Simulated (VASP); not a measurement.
# Shielding tensors and field gradients of KCl (Sylvite)

Wanted: the shieldings and field gradients at the nuclei of KCl (Sylvite). The cell is of the rock-salt type, one of the forms listed for this formula, which need not be the common one. The start is a cell from a database of measured crystal structures.

Calculated with VASP 6.6.1; PBE; plane waves and PAW (K_sv, Cl), in the first sound run; inputs show where later runs differ.

This is a report of a sequence of runs, with most program output left out.

## Step 1: The starting structure

Symmetry: Fm-3m, No. 225, cubic system. The conventional cell has a = 6.293 Å, b = 6.293 Å, c = 6.293 Å, α = 90.00°, β = 90.00°, γ = 90.00°. Nearest to K lie 6 Cl at 3.15 Å. Nearest to Cl lie 6 K at 3.15 Å. Farther neighbours and most contacts between anions are not listed.

Coordinates:

```cif
data_structure
_symmetry_space_group_name_H-M 'Fm-3m'
_symmetry_Int_Tables_number 225
_cell_length_a 6.2929
_cell_length_b 6.2929
_cell_length_c 6.2929
_cell_angle_alpha 90.000
_cell_angle_beta 90.000
_cell_angle_gamma 90.000
_cell_volume 249.21
loop_
_atom_site_label
_atom_site_type_symbol
_atom_site_symmetry_multiplicity
_atom_site_Wyckoff_symbol
_atom_site_fract_x
_atom_site_fract_y
_atom_site_fract_z
_atom_site_occupancy
K1 K 4 a 0.00000 0.00000 0.00000 1
Cl1 Cl 4 b 0.50000 0.00000 0.00000 1
```

## Step 2: Ground state

A ground-state run shows first whether the cell has a gap, which the next steps need; its size sets how fine their mesh has to be.

File INCAR:

```
SYSTEM = KCl
PREC = Accurate
ENCUT = 400
EDIFF = 1E-07
NELM = 100
ISMEAR = 0
SIGMA = 0.01
LREAL = .FALSE.
ALGO = Normal
GGA = PE
NBANDS = 14
LORBIT = 11
LWAVE = .FALSE.
LCHARG = .FALSE.
KPAR = 2
```

File POSCAR:

```
KCl
1.0
    0.0000000000      3.1464700000      3.1464700000
    3.1464700000      0.0000000000      3.1464700000
    3.1464700000      3.1464700000      0.0000000000
K Cl
1 1
Direct
    0.0000000000      0.0000000000      0.0000000000
    0.5000000000      0.5000000000      0.5000000000
```

File KPOINTS:

```
Automatic mesh
0
Gamma
5 5 5
0 0 0
```

The projector-augmented-wave data sets are K_sv and Cl (PBE family, release 64).

Run with:

```console
mpirun -np 2 vasp_std
```

Elapsed: 2.6 s, on 2 MPI ranks of Intel Xeon 6975P-C (Granite Rapids), shared host; peak memory 0.28 GiB.

The gap is read on the k-mesh alone, so it is an upper bound where the band edges lie off the mesh.

Numbers from this step:

* free energy (TOTEN): -6.804 eV
* Fermi energy: -1.796 eV
* pressure: 0.7868 GPa
* gap on the k-mesh: 5.186 eV
* least direct gap on the k-mesh: 5.186 eV

The cell has a gap of 5.19 eV on this mesh.

## Step 3: Shielding tensors

This step: chemical shifts by linear response (GIPAW), PBE; plane waves and PAW (K_sv, Cl) (VASP 6.6.1).

LCHIMAG computes the induced currents by linear response. It needs tightly converged orbitals and a cutoff well above the default; LEFG adds the field gradients at no cost.

File INCAR:

```
SYSTEM = KCl
PREC = Accurate
ENCUT = 370
EDIFF = 1E-09
NELM = 100
ISMEAR = 0
SIGMA = 0.01
LREAL = .FALSE.
ALGO = Normal
GGA = PE
NBANDS = 14
LWAVE = .FALSE.
LCHARG = .FALSE.
KPAR = 2
LCHIMAG = .TRUE.
LEFG = .TRUE.
DQ = 0.001
ICHIBARE = 1
LNMR_SYM_RED = .TRUE.
```

POSCAR is that of step 2.

File KPOINTS:

```
Automatic mesh
0
Gamma
6 6 6
0 0 0
```

Run with:

```console
mpirun -np 2 vasp_std
```

Wall time 50 s (2 MPI ranks); peak memory 0.34 GiB; 98 s of CPU time.

This step gave:

```yaml
fermi_energy: -1.784 eV
pressure: 0.7813 GPa
```

Valence and core; the G = 0 term is that of a spherical sample. NMR shielding, by row:

```tsv
atom	isotropic shielding (ppm)	span (ppm)	skew	isotropic shielding without the G = 0 term (ppm)
K1	1160	0	-	1151
Cl2	914.9	0	-	905.8
```

Ordered as |Vzz| ≥ |Vxx| ≥ |Vyy|, the program's way. Electric field gradients, by row:

```tsv
atom	Vxx (V/Å²)	Vyy (V/Å²)	Vzz (V/Å²)	asymmetry
K1	0	0	-0.001	-
Cl2	-0.001	-0.001	0.002	-
```

## Step 4: Another functional, PAW release LDA 64

This step: chemical shifts by linear response (GIPAW), LDA; plane waves and PAW (K_sv, Cl) (VASP 6.6.1).

The functional is changed, to see how much the shieldings depend on it.

INCAR, as its differences from that of step 3:

```diff
@@ -9,3 +9,3 @@
 ALGO = Normal
-GGA = PE
+GGA = CA
 NBANDS = 14
```

POSCAR is that of step 3.

KPOINTS is that of step 3.

Potentials, in the order of the species: K_sv and Cl (LDA family, release 64).

Run with:

```console
mpirun -np 2 vasp_std
```

Wall time 53 s (2 MPI ranks); peak memory 0.32 GiB.

This step gave:

```
free energy (TOTEN)            : -7.370 eV
Fermi energy                   : -1.919 eV
pressure                       : -1.917 GPa
gap on the k-mesh              : 4.747 eV
least direct gap on the k-mesh : 4.747 eV
```

Valence and core; the G = 0 term is that of a spherical sample. NMR shielding, by row:

```tsv
atom	isotropic shielding (ppm)	span (ppm)	skew	isotropic shielding without the G = 0 term (ppm)
K1	1131	0	-	1122
Cl2	870.3	0	-	861.2
```

Ordered as |Vzz| ≥ |Vxx| ≥ |Vyy|, the program's way. Electric field gradients, by row:

```tsv
atom	Vxx (V/Å²)	Vyy (V/Å²)	Vzz (V/Å²)	asymmetry
K1	0	0	-0.001	-
Cl2	0	0	0.001	-
```

Against the first shielding run the largest change is -44.6 ppm, on Cl2.

## Step 5: Summary

This step: chemical shifts by linear response (GIPAW), PBE, LDA; plane waves and PAW (VASP 6.6.1).

This step runs nothing: it gathers the runs above.

Isotropic shieldings. Cost is wall time times ranks on a shared host. Shieldings by setting:

```tsv
run	ENCUT (eV)	k mesh	K1, Wyckoff letter a (ppm)	Cl2, Wyckoff letter b (ppm)	cost (core minutes)
first shielding run	370	6x6x6	1160	914.9	1.67
another functional	370	6x6x6	1131	870.3	1.77
```

## Step 6: Outcome

| Item | Value |
| --- | --- |
| K, isotropic shielding | 1159.6 ppm |
| Cl, isotropic shielding | 914.9 ppm |

In words: At PBE, in the first shielding run, the isotropic shieldings are K 1159.6 ppm; Cl 914.9 ppm. In the first shielding run all tensors are isotropic to 0.5 ppm, as the cubic site symmetry asks. In the undistorted cell the field gradients vanish by symmetry; what its table shows is numerical noise. Against the first shielding run, the one with another functional moves the shieldings by at most 45 ppm. Shifts were not obtained, since a shift is the shielding of a reference compound, computed alike, less these values. The G = 0 term is the part set by the sample's shape, taken here for a sphere. No finer mesh was run, so convergence in it isn't shown. VASP's guide advises LASPH and NLSPLINE for shieldings, which this input doesn't set; the effect wasn't tested. The cell is of the rock-salt type, one of the forms listed for this formula, which need not be the common one.

[Lines on the potential files, build, host, timing and source positions are cut from VASP's logs without a mark.]

[Logs are printed without paths, hosts, clocks, repeated set-up lines and the standing remarks that a program may print on its own settings, such as how far it seeks lower states.]

[Hosts, paths, dates, database ids (printed as entryN), source tags and the programs' standing remarks are cut or masked in the printed files.]
